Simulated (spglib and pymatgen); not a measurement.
CsMoN$_{2}$: one structure

An unreduced description of a crystal follows.

```
CsMoN2
1.0
    8.77016     6.20009     0.00000
    8.77016     0.00000    12.39550
    0.00000    -6.20009     0.00000
Cs Mo N
8 8 16
Direct
  0.04281   0.50084   0.44092
  0.29075   0.00084   0.18886
  0.79130   0.25084   0.65309
  0.54281   0.00084   0.94092
  0.04226   0.75084   0.47669
  0.29130   0.75084   0.22573
  0.54226   0.25084   0.90405
  0.79075   0.50084   0.68886
  0.04229   0.00084   0.44040
  0.29127   0.50084   0.18938
  0.54255   0.75084   0.96292
  0.79127   0.00084   0.68938
  0.29101   0.25084   0.16686
  0.79101   0.75084   0.71138
  0.04255   0.25084   0.41840
  0.54229   0.50084   0.94040
  0.65051   0.75084   0.33706
  0.68305   0.75084   0.86960
  0.41678   0.50084   0.56489
  0.91678   0.00084   0.56489
  0.29281   0.87585   0.69373
  0.79073   0.87585   0.69165
  0.04283   0.12583   0.43813
  0.79281   0.37585   0.18811
  0.18305   0.25084   0.79272
  0.91678   0.00084   0.06489
  0.54283   0.62583   0.94375
  0.04075   0.62583   0.94167
  0.41678   0.50084   0.06489
  0.54075   0.12583   0.43605
  0.29073   0.37585   0.18603
  0.15051   0.25084   0.26018
```

Determine the space group and list the independent atoms.

Orthorhombic, point group mmm, Pearson symbol oP32; the primitive cell holds 32 atoms. Sites, in one of the equivalent choices of origin:

Space group Pbcm (No. 57); a = 8.7702 Å, b = 6.2001 Å, c = 12.3955 Å, α = β = γ = 90.00°

```csv
atom,site,symmetry,x,y,z
Cs,4c,2..,0.1260,0.7500,0.0000
Cs,4d,..m,0.6245,0.2863,0.2500
Mo,4c,2..,0.3745,0.2500,0.0000
Mo,4d,..m,0.1242,0.2723,0.2500
N,4d,..m,0.0163,0.5384,0.2500
N,8e,1,0.2490,0.2528,0.1250
N,4b,-1,0.5000,0.5000,0.5000
```

The structure is the DFT-relaxed one (GGA, GGA+U or r2SCAN) of Materials Project entry mp-1080845. Worked out with spglib and pymatgen to 0.01 Å.
